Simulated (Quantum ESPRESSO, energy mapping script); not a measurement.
## Spin model of LiMnTe2 from collinear orders

Aim: the exchange couplings of LiMnTe2 from the energies of a few collinear orders, and the ordering temperature that they give.

Program: Quantum ESPRESSO 7.5. Level of theory: PBE with U = 4 eV on Mn d, ortho-atomic projectors; plane waves, U on orthogonalised atomic orbitals unless named otherwise, collinear spin, no spin–orbit coupling. Results are calculated unless marked as measured.

Most raw output is cut from this account.

### 1. The structure

It takes space group P3m1 (No. 156, trigonal). The conventional cell has a = 4.241 Å, b = 4.241 Å, c = 7.213 Å, α = 90.00°, β = 90.00°, γ = 120.00°. Nearest to Li lie 6 Te at 2.84 to 3.21 Å. Nearest to Mn lie 4 Te at 2.54 to 2.71 Å. Te has 1 Mn at 2.54 Å and 3 Li at 2.84 Å nearest. Te has 3 Mn at 2.71 Å and 3 Li at 3.21 Å nearest. Farther neighbours and most contacts between anions are not listed.

The cell comes from a database of computed structures, and need not be the one that the compound takes in experiment.

A Hubbard U penalises fractional filling of the shell. It raises the cost of virtual hops to the neighbours, so couplings that rest on such hops usually weaken. These runs use Quantum ESPRESSO.

### 2. Probe run

One run in the crystal's own cell, under PBE with U = 3.2 eV on Mn d, ortho-atomic projectors, Quantum ESPRESSO with GBRV potentials, shows which elements keep a moment. Transition or f elements with 0.3 μB or more enter the spin model; moments induced on other atoms do not.

Contents of pw.in:

```
&control
  calculation = 'scf'
  prefix = 'pw'
  outdir = './tmp/'
  pseudo_dir = './pseudo/'
  verbosity = 'low'
/
&system
  ibrav = 0
  nat = 4
  ntyp = 3
  ecutwfc = 45
  ecutrho = 360
  nbnd = 26
  occupations = 'smearing'
  smearing = 'fd'
  degauss = 0.00367493
  nspin = 2
  starting_magnetization(1) = 0.3000
/
&electrons
  conv_thr = 1.0e-08
  electron_maxstep = 120
  mixing_beta = 0.3
  mixing_mode = 'plain'
/
ATOMIC_SPECIES
  Mn 54.9380 Mn.upf
  Li 6.9400 Li.upf
  Te 127.6000 Te.upf
CELL_PARAMETERS angstrom
  4.24067594 0.00000000 0.00000000
  -2.12033797 3.67253309 0.00000000
  0.00000000 0.00000000 7.21349300
ATOMIC_POSITIONS crystal
  Mn 0.33333333 0.66666667 0.34877000
  Li 0.00000000 0.00000000 0.79697100
  Te 0.33333333 0.66666667 0.99730200
  Te 0.66666667 0.33333333 0.50965700
K_POINTS automatic
  6 6 3 0 0 0
HUBBARD {ortho-atomic}
U Mn-3d 3.2
```

Command:

```sh
> OMP_NUM_THREADS=1 mpirun -n 4 pw.x -nk 4 -in pw.in > pw.out
```

Elapsed: 32 s, on 4 MPI ranks of Arm Neoverse V1, shared host; peak memory 0.88 GiB; 2.1 min of CPU time.

Spin moment in the sphere by atom:

| atom | spin moment in the sphere (μB) |
| --- | --- |
| Li1 | 0.00 |
| Mn2 | 4.25 |
| Te3 | -0.17 |
| Te4 | -0.07 |

The run ends ferromagnetic; Mn carries the moments.

### 3. Order 1: parallel, cell A of 8 atoms

Each cell gets its own parallel run on the same mesh, so that most of the mesh error cancels in the differences.

The potential files are GBRV's for PBE; pw.x takes the functional from them. The tables below number the atoms in the order of the source structure, while pw.in lists the atoms with a U first.

Contents of pw.in:

```
&control
  calculation = 'scf'
  prefix = 'pw'
  outdir = './tmp/'
  pseudo_dir = './pseudo/'
  verbosity = 'low'
/
&system
  ibrav = 0
  nat = 8
  ntyp = 3
  ecutwfc = 45
  ecutrho = 360
  nbnd = 47
  occupations = 'smearing'
  smearing = 'fd'
  degauss = 0.00367493
  nspin = 2
  starting_magnetization(1) = 0.3000
/
&electrons
  conv_thr = 2.0e-08
  electron_maxstep = 120
  mixing_beta = 0.3
  mixing_mode = 'plain'
/
ATOMIC_SPECIES
  Mn 54.9380 Mn.upf
  Li 6.9400 Li.upf
  Te 127.6000 Te.upf
CELL_PARAMETERS angstrom
  -4.24067594 0.00000000 0.00000000
  -0.00000000 7.34506618 0.00000000
  2.12033797 -3.67253309 -7.21349300
ATOMIC_POSITIONS crystal
  Mn 0.82561500 0.15894833 0.65123000
  Mn 0.32561500 0.65894833 0.65123000
  Li 0.60151450 0.60151450 0.20302900
  Li 0.10151450 0.10151450 0.20302900
  Te 0.50134900 0.83468233 0.00269800
  Te 0.00134900 0.33468233 0.00269800
  Te 0.24517150 0.91183817 0.49034300
  Te 0.74517150 0.41183817 0.49034300
K_POINTS automatic
  7 5 7 0 0 0
HUBBARD {ortho-atomic}
U Mn-3d 4
```

The job ended after 12 min (4 MPI ranks; peak memory 2.6 GiB).

Spin moment in the sphere by atom:

| atom | spin moment in the sphere (μB) |
| --- | --- |
| Li1 | 0.00 |
| Li2 | 0.00 |
| Mn3 | 4.31 |
| Mn4 | 4.31 |
| Te5 | -0.19 |
| Te6 | -0.19 |
| Te7 | -0.08 |
| Te8 | -0.08 |

The run ends ferromagnetic.

### 4. Order 2: compensated +−, cell A of 8 atoms

This order reverses 4 of the 6 neighbours at 4.24 Å, 2 of the 2 neighbours at 7.21 Å and 4 of the 6 neighbours at 7.34 Å, counted for an average magnetic atom.

pw.in: that of step 3 with these lines changed.

```diff
@@ -10,6 +10,6 @@
   nat = 8
-  ntyp = 3
+  ntyp = 4
   ecutwfc = 45
   ecutrho = 360
-  nbnd = 47
+  nbnd = 42
   occupations = 'smearing'
@@ -19,2 +19,3 @@
   starting_magnetization(1) = 0.3000
+  starting_magnetization(2) = -0.3000
 /
@@ -27,3 +28,4 @@
 ATOMIC_SPECIES
-  Mn 54.9380 Mn.upf
+  Mn1 54.9380 Mn.upf
+  Mn2 54.9380 Mn.upf
   Li 6.9400 Li.upf
@@ -35,4 +37,4 @@
 ATOMIC_POSITIONS crystal
-  Mn 0.82561500 0.15894833 0.65123000
-  Mn 0.32561500 0.65894833 0.65123000
+  Mn1 0.82561500 0.15894833 0.65123000
+  Mn2 0.32561500 0.65894833 0.65123000
   Li 0.60151450 0.60151450 0.20302900
@@ -46,2 +48,3 @@
 HUBBARD {ortho-atomic}
-U Mn-3d 4
+U Mn1-3d 4
+U Mn2-3d 4
```

Run time: 12 min. Hardware: 4 MPI ranks; peak memory 2.8 GiB.

Spin moment in the sphere by atom:

```csv
atom,spin moment in the sphere (μB)
Li1,0.00
Li2,0.00
Mn3,4.30
Mn4,-4.30
Te5,0.13
Te6,-0.13
Te7,-0.03
Te8,0.03
```

The run ends antiferromagnetic, 67.81 meV a magnetic atom above the parallel order of its cell (energies taken at zero occupation width, not the printed F).

### 5. Order 3: parallel, cell B of 8 atoms

A new cell needs its own zero of energy.

This run holds the same structure in another cell (b 7.345 → 4.241 Å, c 8.368 → 14.427 Å, α 116.0 → 90.0°, β 104.7 → 90.0°, γ 90.0 → 120.0°).

Contents of pw.in:

```
&control
  calculation = 'scf'
  prefix = 'pw'
  outdir = './tmp/'
  pseudo_dir = './pseudo/'
  verbosity = 'low'
/
&system
  ibrav = 0
  nat = 8
  ntyp = 3
  ecutwfc = 45
  ecutrho = 360
  nbnd = 47
  occupations = 'smearing'
  smearing = 'fd'
  degauss = 0.00367493
  nspin = 2
  starting_magnetization(1) = 0.3000
/
&electrons
  conv_thr = 2.0e-08
  electron_maxstep = 120
  mixing_beta = 0.3
  mixing_mode = 'plain'
/
ATOMIC_SPECIES
  Mn 54.9380 Mn.upf
  Li 6.9400 Li.upf
  Te 127.6000 Te.upf
CELL_PARAMETERS angstrom
  4.24067594 0.00000000 0.00000000
  -2.12033797 3.67253309 0.00000000
  0.00000000 0.00000000 14.42698600
ATOMIC_POSITIONS crystal
  Mn 0.33333333 0.66666667 0.17438500
  Mn 0.33333333 0.66666667 0.67438500
  Li 0.00000000 0.00000000 0.39848550
  Li 0.00000000 0.00000000 0.89848550
  Te 0.33333333 0.66666667 0.49865100
  Te 0.33333333 0.66666667 0.99865100
  Te 0.66666667 0.33333333 0.25482850
  Te 0.66666667 0.33333333 0.75482850
K_POINTS automatic
  8 8 2 0 0 0
HUBBARD {ortho-atomic}
U Mn-3d 4
```

The job ended after 2.8 min (4 MPI ranks; peak memory 1.5 GiB; 11 min of CPU time).

The run ends ferromagnetic. For each magnetic atom its energy differs from the parallel run of the first cell by -2.95 meV, an error that one common reference would have brought in.

### 6. Run 4 (compensated +−; cell B, 8 atoms)

This order reverses 0 of the 6 neighbours at 4.24 Å, 2 of the 2 neighbours at 7.21 Å and 0 of the 6 neighbours at 7.34 Å, counted for an average magnetic atom.

pw.in: that of step 5 with these lines changed.

```diff
@@ -10,6 +10,6 @@
   nat = 8
-  ntyp = 3
+  ntyp = 4
   ecutwfc = 45
   ecutrho = 360
-  nbnd = 47
+  nbnd = 42
   occupations = 'smearing'
@@ -19,2 +19,3 @@
   starting_magnetization(1) = 0.3000
+  starting_magnetization(2) = -0.3000
 /
@@ -27,3 +28,4 @@
 ATOMIC_SPECIES
-  Mn 54.9380 Mn.upf
+  Mn1 54.9380 Mn.upf
+  Mn2 54.9380 Mn.upf
   Li 6.9400 Li.upf
@@ -35,4 +37,4 @@
 ATOMIC_POSITIONS crystal
-  Mn 0.33333333 0.66666667 0.17438500
-  Mn 0.33333333 0.66666667 0.67438500
+  Mn1 0.33333333 0.66666667 0.17438500
+  Mn2 0.33333333 0.66666667 0.67438500
   Li 0.00000000 0.00000000 0.39848550
@@ -46,2 +48,3 @@
 HUBBARD {ortho-atomic}
-U Mn-3d 4
+U Mn1-3d 4
+U Mn2-3d 4
```

Run time: 2.5 min. Hardware: 4 MPI ranks; peak memory 1.5 GiB.

The run ends antiferromagnetic, 41.72 meV a magnetic atom above the parallel order of its cell (energies taken at zero occupation width, not the printed F).

### 7. Run 5 (parallel; cell C, 12 atoms)

The parallel order again, as the reference for this cell.

Contents of pw.in:

```
&control
  calculation = 'scf'
  prefix = 'pw'
  outdir = './tmp/'
  pseudo_dir = './pseudo/'
  verbosity = 'low'
/
&system
  ibrav = 0
  nat = 12
  ntyp = 3
  ecutwfc = 45
  ecutrho = 360
  nbnd = 69
  occupations = 'smearing'
  smearing = 'fd'
  degauss = 0.00367493
  nspin = 2
  starting_magnetization(1) = 0.3000
/
&electrons
  conv_thr = 3.0e-08
  electron_maxstep = 120
  mixing_beta = 0.3
  mixing_mode = 'plain'
/
ATOMIC_SPECIES
  Mn 54.9380 Mn.upf
  Li 6.9400 Li.upf
  Te 127.6000 Te.upf
CELL_PARAMETERS angstrom
  0.00000000 0.00000000 -7.21349300
  -0.00000000 7.34506618 0.00000000
  6.36101391 -3.67253309 0.00000000
ATOMIC_POSITIONS crystal
  Mn 0.65123000 0.33333333 0.00000000
  Mn 0.65123000 0.66666667 0.66666667
  Mn 0.65123000 0.00000000 0.33333333
  Li 0.20302900 0.00000000 0.00000000
  Li 0.20302900 0.33333333 0.66666667
  Li 0.20302900 0.66666667 0.33333333
  Te 0.00269800 0.33333333 0.00000000
  Te 0.00269800 0.66666667 0.66666667
  Te 0.00269800 0.00000000 0.33333333
  Te 0.49034300 0.33333333 0.33333333
  Te 0.49034300 0.66666667 0.00000000
  Te 0.49034300 0.00000000 0.66666667
K_POINTS automatic
  4 5 5 0 0 0
HUBBARD {ortho-atomic}
U Mn-3d 4
```

Run time: 4.7 min. Hardware: 4 MPI ranks; peak memory 2.3 GiB; 19 min of CPU time.

The run ends ferromagnetic. For each magnetic atom its energy differs from the parallel run of the first cell by -1.59 meV, an error that one common reference would have brought in.

### 8. Uncompensated ++− start in cell C (12 atoms)

This order reverses 4 of the 6 neighbours at 4.24 Å, 0 of the 2 neighbours at 7.21 Å and 0 of the 6 neighbours at 7.34 Å, counted for an average magnetic atom.

pw.in: that of step 7 with these lines changed.

```diff
@@ -10,6 +10,6 @@
   nat = 12
-  ntyp = 3
+  ntyp = 4
   ecutwfc = 45
   ecutrho = 360
-  nbnd = 69
+  nbnd = 64
   occupations = 'smearing'
@@ -19,2 +19,3 @@
   starting_magnetization(1) = 0.3000
+  starting_magnetization(2) = -0.3000
 /
@@ -27,3 +28,4 @@
 ATOMIC_SPECIES
-  Mn 54.9380 Mn.upf
+  Mn1 54.9380 Mn.upf
+  Mn2 54.9380 Mn.upf
   Li 6.9400 Li.upf
@@ -35,5 +37,5 @@
 ATOMIC_POSITIONS crystal
-  Mn 0.65123000 0.33333333 0.00000000
-  Mn 0.65123000 0.66666667 0.66666667
-  Mn 0.65123000 0.00000000 0.33333333
+  Mn1 0.65123000 0.33333333 0.00000000
+  Mn1 0.65123000 0.66666667 0.66666667
+  Mn2 0.65123000 0.00000000 0.33333333
   Li 0.20302900 0.00000000 0.00000000
@@ -50,2 +52,3 @@
 HUBBARD {ortho-atomic}
-U Mn-3d 4
+U Mn1-3d 4
+U Mn2-3d 4
```

Wall time 5.5 min (4 MPI ranks); peak memory 2.2 GiB.

The run ends ferrimagnetic, 74.32 meV a magnetic atom above the parallel order of its cell (energies taken at zero occupation width, not the printed F).

### 9. Parallel start in cell D (8 atoms)

Contents of pw.in:

```
&control
  calculation = 'scf'
  prefix = 'pw'
  outdir = './tmp/'
  pseudo_dir = './pseudo/'
  verbosity = 'low'
/
&system
  ibrav = 0
  nat = 8
  ntyp = 3
  ecutwfc = 45
  ecutrho = 360
  nbnd = 47
  occupations = 'smearing'
  smearing = 'fd'
  degauss = 0.00367493
  nspin = 2
  starting_magnetization(1) = 0.3000
/
&electrons
  conv_thr = 2.0e-08
  electron_maxstep = 120
  mixing_beta = 0.3
  mixing_mode = 'plain'
/
ATOMIC_SPECIES
  Mn 54.9380 Mn.upf
  Li 6.9400 Li.upf
  Te 127.6000 Te.upf
CELL_PARAMETERS angstrom
  -4.24067594 0.00000000 0.00000000
  0.00000000 0.00000000 -7.21349300
  0.00000000 -7.34506618 0.00000000
ATOMIC_POSITIONS crystal
  Mn 0.50000000 0.65123000 0.16666667
  Mn 0.00000000 0.65123000 0.66666667
  Li 0.50000000 0.20302900 0.50000000
  Li 0.00000000 0.20302900 0.00000000
  Te 0.50000000 0.00269800 0.16666667
  Te 0.00000000 0.00269800 0.66666667
  Te 0.00000000 0.49034300 0.33333333
  Te 0.50000000 0.49034300 0.83333333
K_POINTS automatic
  7 4 4 0 0 0
HUBBARD {ortho-atomic}
U Mn-3d 4
```

It took 3.9 min on 4 MPI ranks; peak memory 1.7 GiB.

The run ends ferromagnetic. For each magnetic atom its energy differs from the parallel run of the first cell by -2.80 meV, an error that one common reference would have brought in.

### 10. Compensated +− start in cell D (8 atoms)

This order reverses 4 of the 6 neighbours at 4.24 Å, 0 of the 2 neighbours at 7.21 Å and 4 of the 6 neighbours at 7.34 Å, counted for an average magnetic atom.

pw.in: that of step 9 with these lines changed.

```diff
@@ -10,6 +10,6 @@
   nat = 8
-  ntyp = 3
+  ntyp = 4
   ecutwfc = 45
   ecutrho = 360
-  nbnd = 47
+  nbnd = 42
   occupations = 'smearing'
@@ -19,2 +19,3 @@
   starting_magnetization(1) = 0.3000
+  starting_magnetization(2) = -0.3000
 /
@@ -27,3 +28,4 @@
 ATOMIC_SPECIES
-  Mn 54.9380 Mn.upf
+  Mn1 54.9380 Mn.upf
+  Mn2 54.9380 Mn.upf
   Li 6.9400 Li.upf
@@ -35,4 +37,4 @@
 ATOMIC_POSITIONS crystal
-  Mn 0.50000000 0.65123000 0.16666667
-  Mn 0.00000000 0.65123000 0.66666667
+  Mn1 0.50000000 0.65123000 0.16666667
+  Mn2 0.00000000 0.65123000 0.66666667
   Li 0.50000000 0.20302900 0.50000000
@@ -46,2 +48,3 @@
 HUBBARD {ortho-atomic}
-U Mn-3d 4
+U Mn1-3d 4
+U Mn2-3d 4
```

It took 3.5 min on 4 MPI ranks; peak memory 1.8 GiB; 14 min of CPU time.

The run ends antiferromagnetic, 78.91 meV a magnetic atom above the parallel order of its cell (energies taken at zero occupation width, not the printed F).

### 11. The fit

Each energy difference is a sum of couplings weighted by the pairs that the order reverses. A few near shells are fitted to the differences by least squares. Energies are those extrapolated to zero occupation width, not the free energies F.

The orders side by side; each is measured from the parallel order in the same cell and on the same mesh:

| order | atoms | energy (meV a magnetic atom) | moments (μB) | moments kept as typed | opposed neighbours at 4.24, 7.21, 7.34 Å |
| --- | --- | --- | --- | --- | --- |
| parallel in cell A | 8 | 0.00 | 4.31 | yes | 0, 0, 0 |
| compensated +− in cell A | 8 | 67.81 | 4.30 | yes | 4, 2, 4 |
| parallel in cell B | 8 | 0.00 | 4.31 | yes | 0, 0, 0 |
| compensated +− in cell B | 8 | 41.72 | 4.32 | yes | 0, 2, 0 |
| parallel in cell C | 12 | 0.00 | 4.31 | yes | 0, 0, 0 |
| uncompensated ++− in cell C | 12 | 74.32 | 4.29 to 4.32 | yes | 4, 0, 0 |
| parallel in cell D | 8 | 0.00 | 4.31 | yes | 0, 0, 0 |
| compensated +− in cell D | 8 | 78.91 | 4.30 | yes | 4, 0, 4 |

The Heisenberg fit (each pair counts twice, positive J is ferromagnetic):

| pair | distance (Å) | neighbours | J (meV) |
| --- | --- | --- | --- |
| Mn–Mn | 4.24 | 6 | 9.29 |
| Mn–Mn | 7.21 | 2 | 6.03 |
| Mn–Mn | 7.34 | 6 | -1.63 |

These orders cannot tell some unfitted shells from fitted ones: the value at 4.24 Å holds J(4.24) + J(8.48) and the value at 7.34 Å holds J(7.34) − J(8.48); other unfitted shells add to the values wholly or in part.

Adding the shell at 8.37 Å gives 6.0, 0.53, 0.57 and 1.7 meV, an exact solve that tests nothing.

Limits of this fit: it misses the energies by up to 18 meV, so no temperature is drawn.

### 12. Summary of results

| Quantity | Value |
| --- | --- |
| lowest order tried | parallel |
| largest fitted value (a combination of shells), Mn–Mn at 4.24 Å | 9.29 meV |

What this shows: Of the orders tried, LiMnTe2 prefers parallel moments under PBE+U (4 eV), QE, GBRV. The largest fitted value is 9.3 meV, at 4.24 Å. It is a combination of shells that these orders cannot split, so neither its size nor its sign can be laid on that pair alone. The orders also reverse pairs at 8.37 and 8.48 Å, which are not fitted, so the fitted values hold their part too. With 4 differences for 3 couplings the fit misses by 18 meV at most, which is not small: farther shells, terms beyond the Heisenberg form or the mesh can cause that. In the fitted orders moments change by up to 0.39 % against the parallel run of the same cell, so their size stays put. Every order is gapless on its mesh at this level. In a metal exchange reaches farther, and a short model of fixed moments is less apt.

[Logs and program files are shortened in this print: banners, set-up blocks, solver, clock and traceback lines can be left out without a mark of their own.]

[Logs are printed without paths, hosts, clocks, repeated set-up lines and the standing remarks that a program may print on its own settings, such as how far it seeks lower states.]

[Hosts, paths, dates, database ids (printed as entryN), source tags and the programs' standing remarks are cut or masked in the printed files.]

[Where a cell is said to come from a database of computed structures, the database is the Materials Project.]
